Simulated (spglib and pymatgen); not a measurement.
Space group Pnnm (No. 58); a = 4.6123 Å, b = 5.7034 Å, c = 3.5642 Å, α = β = γ = 90.00°

| atom | site | symmetry | x | y | z |
|---|---|---|---|---|---|
| Ni | 2a | ..2/m | 0.0000 | 0.0000 | 0.0000 |
| S | 4g | ..m | 0.1795 | 0.3900 | 0.0000 |

Task: Generate every atomic position in the conventional cell.

Result: 6 atoms, in fractional coordinates:

```tsv
atom	x	y	z
Ni	0.0000	0.0000	0.0000
Ni	0.5000	0.5000	0.5000
S	0.1795	0.3900	0.0000
S	0.3205	0.8900	0.5000
S	0.6795	0.1100	0.5000
S	0.8205	0.6100	0.0000
```

Coordinates from mp-849059 of the Materials Project (computed, not measured). Worked out with spglib and pymatgen to 0.01 Å.
